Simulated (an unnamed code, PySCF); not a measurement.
Scan of H₂Al, doublet: symmetric bend, bond length relaxed. Scanned: H-Al-H angle. Other coordinates (Al-H bond length) were minimised at B3LYP/def2-TZVP.

Methods: UHF/def2-SVP (PySCF); FCI/cc-pVDZ = full CI/cc-pVDZ, frozen core run with the unnamed code.

Energies relative to the lowest point of each profile, in kJ/mol:

```json
[
 {"a / °": "172.06", "UHF": "98.8"},
 {"a / °": "157.88", "UHF": "59.6"},
 {"a / °": "138.80", "UHF": "16.9"},
 {"a / °": "132.36", "UHF": "8.0"},
 {"a / °": "122.52", "UHF": "0.7"},
 {"a / °": "117.99", "UHF": "0.0"},
 {"a / °": "106.52", "UHF": "6.7"},
 {"a / °": "101.37", "UHF": "13.9"},
 {"a / °": "84.66", "UHF": "58.0"},
 {"a / °": "76.68", "UHF": "91.8"},
 {"a / °": "66.41", "UHF": "149.7"},
 {"a / °": "60", "UHF": "194.4"}
]
```

### Question
Predict the corresponding FCI/cc-pVDZ column.

### Answer
172.06: 87.0; 157.88: 53.1; 138.80: 14.9; 132.36: 7.0; 122.52: 0.6; 117.99: 0.0; 106.52: 5.9; 101.37: 12.3; 84.66: 51.7; 76.68: 82.0; 66.41: 132.9; 60: 171.6 (kJ/mol).

The scan ran from 180.0 to 60.0; beyond the range shown the relaxed coordinates jump or full CI changes its symmetry label.
